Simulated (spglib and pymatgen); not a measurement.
Eu(MnP)2 in P-3m1

```cif
data_EuMn2P2
_chemical_formula_sum 'Eu1 Mn2 P2'
_space_group_name_H-M_alt 'P-3m1'
_space_group_IT_number 164
_space_group_name_Hall '-P 3 2"'
_cell_length_a 3.90985
_cell_length_b 3.90985
_cell_length_c 6.91392
_cell_angle_alpha 90.000
_cell_angle_beta 90.000
_cell_angle_gamma 120.000
loop_
_atom_site_label
_atom_site_type_symbol
_atom_site_symmetry_multiplicity
_atom_site_Wyckoff_symbol
_atom_site_fract_x
_atom_site_fract_y
_atom_site_fract_z
_atom_site_occupancy
Eu1 Eu 1 a 0.00000 0.00000 0.00000 1
Mn1 Mn 2 d 0.33333 0.66667 0.38322 1
P1 P 2 d 0.66667 0.33333 0.27852 1
```

Task: What layers does a cut along (110) meet, and what is the surface unit cell?

Result: Surface mesh 6.772 Å × 6.914 Å, angle 90.0°, area 46.82 Å². The stacking repeats (up to a lateral shift) every 1.955 Å. Layers (atoms within 0.1 Å grouped), per mesh:

```tsv
layer	height (Å)	atoms	gap to next (Å)
1	0.00	Eu Mn2 P2	1.95
```

The structure is the DFT-relaxed one (GGA, GGA+U or r2SCAN) of Materials Project entry mp-21474. (spglib and pymatgen; tolerance 0.01 Å.)
